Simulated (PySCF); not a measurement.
AlF, SMILES [F][Al] (connectivity only; charge and spin as stated), neutral, multiplicity 1. Atoms are numbered in the order given.

```xyz
2

Al     0.0000     0.0000    -0.6813
F      0.0000     0.0000     0.9840
```
Charge 0, spin multiplicity 1.

Geometry optimised at PBE0-D3(BJ)/def2-TZVPD.

Two levels are set side by side: PBE/pcSseg-2 (PySCF) and PBE0/pcSseg-2 (PySCF). GIAO shifts against CFCl3 (¹⁹F) at the same level; non-relativistic, no solvent, atoms listed together averaged. Differences are taken from unrounded values.

```json
[
 {"quantity": "δ(¹⁹F) of F2 (ppm)", "PBE": "-11.3"}
]
```

### Question
These are the PBE values. What does PBE0 give? (An estimate is asked for; the answer gives what the named calculation found.)

### Answer

```
quantity            PBE0  PBE minus PBE0
------------------  ----  --------------
δ(¹⁹F) of F2 (ppm)  -5.6            -5.7
```

Rough cost on one machine, each run with all the roots and properties that it gave: PBE0 against PBE within a factor of 2.
